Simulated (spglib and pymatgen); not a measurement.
```cif
data_C4
_chemical_formula_sum 'C4'
_space_group_name_H-M_alt 'C2/m'
_space_group_IT_number 12
_space_group_name_Hall '-C 2y'
_cell_length_a 4.26352
_cell_length_b 2.47409
_cell_length_c 3.73813
_cell_angle_alpha 90.000
_cell_angle_beta 93.993
_cell_angle_gamma 90.000
loop_
_space_group_symop_operation_xyz
  'x, y, z'
  '-x, -y, -z'
  '-x, y, -z'
  'x, -y, z'
  'x+1/2, y+1/2, z'
  '-x+1/2, -y+1/2, -z'
  '-x+1/2, y+1/2, -z'
  'x+1/2, -y+1/2, z'
loop_
_atom_site_label
_atom_site_type_symbol
_atom_site_symmetry_multiplicity
_atom_site_Wyckoff_symbol
_atom_site_fract_x
_atom_site_fract_y
_atom_site_fract_z
_atom_site_occupancy
C1 C 4 i 0.33382 0.50000 0.00009 1
```

**Question.** Which lines does a powder of this crystal give with neutron radiation (λ = 1.5401 Å)?

**Answer.** Simulated powder pattern, neutron, λ = 1.5401 Å (kinematic, ideal powder, no thermal factors, coherent scattering alone; the 30 strongest lines at most, above 1 %, up to 2θ = 90°):

| 2θ (°) | d (Å) | I/Imax (%) | hkl |
|---|---|---|---|
| 23.83 | 3.729 | 100 | (001) |
| 42.21 | 2.139 | 17 | (110) |
| 42.46 | 2.127 | 8.4 | (200) |
| 47.68 | 1.905 | 6.8 | (-2 0 1) |
| 48.25 | 1.884 | 14 | (-1 1 1) |
| 48.79 | 1.865 | 27 | (002) |
| 49.83 | 1.828 | 13 | (111) |
| 50.83 | 1.794 | 6.1 | (201) |
| 64.01 | 1.453 | 4.3 | (-2 0 2) |
| 65.14 | 1.430 | 8.6 | (-1 1 2) |
| 67.75 | 1.382 | 8.2 | (112) |
| 69.21 | 1.356 | 3.8 | (202) |
| 76.56 | 1.243 | 14 | (003) |
| 77.00 | 1.237 | 14 | (020) |
| 77.51 | 1.230 | 27 | (310) |
| 80.67 | 1.190 | 26 | (-3 1 1) |
| 81.97 | 1.174 | 26 | (021) |
| 84.28 | 1.148 | 25 | (311) |
| 88.13 | 1.107 | 3.0 | (-2 0 3) |
| 89.75 | 1.091 | 5.9 | (-1 1 3) |

Structure: Materials Project mp-632329, relaxed with DFT. (spglib and pymatgen; tolerance 0.01 Å.)
